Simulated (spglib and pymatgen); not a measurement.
## CaHf(SO4)3: one structure

Space group R3c, hexagonal axes (No. 161); a = b = 9.1151 Å, c = 22.9516 Å, α = β = 90.00°, γ = 120.00°

| atom | site | symmetry | x | y | z |
|---|---|---|---|---|---|
| Ca | 6a | 3. | 0.0000 | 0.0000 | 0.1399 |
| Hf | 6a | 3. | 0.0000 | 0.0000 | 0.3541 |
| S | 18b | 1 | 0.3894 | 0.0377 | 0.0829 |
| O | 18b | 1 | 0.1924 | 0.2046 | 0.1982 |
| O | 18b | 1 | 0.2091 | 0.1632 | 0.3019 |
| O | 18b | 1 | 0.2192 | 0.0039 | 0.0940 |
| O | 18b | 1 | 0.0509 | 0.2029 | 0.4083 |

Q: Which lines does a powder of this crystal give with Mo Kα radiation (λ = 0.71073 Å)?

A: Simulated powder pattern, Mo Kα, λ = 0.71073 Å (kinematic, ideal powder, no thermal factors, no anomalous dispersion; the 30 strongest lines at most, above 1 %, up to 2θ = 45°):

```json
[
 {"2θ (°)": "6.26", "d (Å)": "6.504", "I/Imax (%)": "100", "hkl": "(0 1 -1 2)"},
 {"2θ (°)": "8.78", "d (Å)": "4.641", "I/Imax (%)": "64", "hkl": "(1 0 -1 4)"},
 {"2θ (°)": "8.94", "d (Å)": "4.558", "I/Imax (%)": "40", "hkl": "(1 1 -2 0)"},
 {"2θ (°)": "10.41", "d (Å)": "3.915", "I/Imax (%)": "48", "hkl": "(1 1 -2 3)"},
 {"2θ (°)": "10.93", "d (Å)": "3.732", "I/Imax (%)": "11", "hkl": "(2 0 -2 2)"},
 {"2θ (°)": "12.55", "d (Å)": "3.252", "I/Imax (%)": "48", "hkl": "(0 2 -2 4)"},
 {"2θ (°)": "13.93", "d (Å)": "2.930", "I/Imax (%)": "50", "hkl": "(1 1 -2 6)"},
 {"2θ (°)": "14.14", "d (Å)": "2.888", "I/Imax (%)": "24", "hkl": "(1 2 -3 2)"},
 {"2θ (°)": "15.15", "d (Å)": "2.696", "I/Imax (%)": "9.0", "hkl": "(0 1 -1 8)"},
 {"2θ (°)": "15.43", "d (Å)": "2.647", "I/Imax (%)": "25", "hkl": "(2 1 -3 4)"},
 {"2θ (°)": "15.52", "d (Å)": "2.631", "I/Imax (%)": "24", "hkl": "(3 0 -3 0)"},
 {"2θ (°)": "17.62", "d (Å)": "2.321", "I/Imax (%)": "7.5", "hkl": "(2 0 -2 8)"},
 {"2θ (°)": "18.87", "d (Å)": "2.168", "I/Imax (%)": "9.3", "hkl": "(0 3 -3 6)+(3 0 -3 6)"},
 {"2θ (°)": "19.02", "d (Å)": "2.151", "I/Imax (%)": "8.3", "hkl": "(3 1 -4 2)"},
 {"2θ (°)": "19.79", "d (Å)": "2.068", "I/Imax (%)": "16", "hkl": "(1 2 -3 8)"},
 {"2θ (°)": "20.01", "d (Å)": "2.046", "I/Imax (%)": "19", "hkl": "(1 3 -4 4)"},
 {"2θ (°)": "20.64", "d (Å)": "1.984", "I/Imax (%)": "8.6", "hkl": "(0 2 -2 10)"},
 {"2θ (°)": "20.92", "d (Å)": "1.958", "I/Imax (%)": "18", "hkl": "(2 2 -4 6)"},
 {"2θ (°)": "22.53", "d (Å)": "1.819", "I/Imax (%)": "21", "hkl": "(2 1 -3 10)"},
 {"2θ (°)": "23.56", "d (Å)": "1.740", "I/Imax (%)": "11", "hkl": "(3 1 -4 8)"},
 {"2θ (°)": "23.75", "d (Å)": "1.727", "I/Imax (%)": "15", "hkl": "(3 2 -5 4)"},
 {"2θ (°)": "23.81", "d (Å)": "1.723", "I/Imax (%)": "19", "hkl": "(4 1 -5 0)"},
 {"2θ (°)": "25.25", "d (Å)": "1.626", "I/Imax (%)": "6.5", "hkl": "(0 4 -4 8)"},
 {"2θ (°)": "25.93", "d (Å)": "1.584", "I/Imax (%)": "12", "hkl": "(1 3 -4 10)"},
 {"2θ (°)": "26.15", "d (Å)": "1.571", "I/Imax (%)": "12", "hkl": "(1 4 -5 6)+(4 1 -5 6)"},
 {"2θ (°)": "27.15", "d (Å)": "1.514", "I/Imax (%)": "6.6", "hkl": "(2 0 -2 14)"},
 {"2θ (°)": "27.80", "d (Å)": "1.479", "I/Imax (%)": "6.2", "hkl": "(4 2 -6 2)"},
 {"2θ (°)": "28.64", "d (Å)": "1.437", "I/Imax (%)": "6.9", "hkl": "(1 2 -3 14)"},
 {"2θ (°)": "29.92", "d (Å)": "1.376", "I/Imax (%)": "9.0", "hkl": "(5 1 -6 4)"},
 {"2θ (°)": "34.45", "d (Å)": "1.200", "I/Imax (%)": "6.5", "hkl": "(5 2 -7 6)+(2 5 -7 6)"}
]
```

Coordinates from mp-2713912 of the Materials Project (computed, not measured). Worked out with spglib and pymatgen to 0.01 Å.
